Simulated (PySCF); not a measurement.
Gas-phase reaction: 2 Sb + 6 HF = 2 SbF3 + 3 H2

Computed with PySCF and rigid-rotor harmonic-oscillator thermochemistry at 1 bar. † marks an energy on the PBE0/def2-TZVP geometry and frequencies. CCSD(T) freezes the core. Open shells (unrestricted): Sb (multiplicity 4); the rest are closed-shell singlets. Sb: scalar-relativistic def2 core potential, no spin-orbit coupling. CCSD(T) isn't extrapolated to the basis-set limit.

CCSD(T)/def2-TZVPP† gives ΔH°(298 K) = -485 kJ.

Task: What do CCSD(T)/def2-SVP†, ωB97X-V/def2-TZVP†, PBE/def2-TZVP† give?

Result: CCSD(T)/def2-SVP†: -362 kJ; ωB97X-V/def2-TZVP†: -695 kJ; PBE/def2-TZVP†: -666 kJ. For scale, ΔH°(298 K) is -485 kJ at this level, -620 kJ at ωB97M-V/def2-TZVP†, and runs from -1022 to -270 kJ over the 18 levels computed.
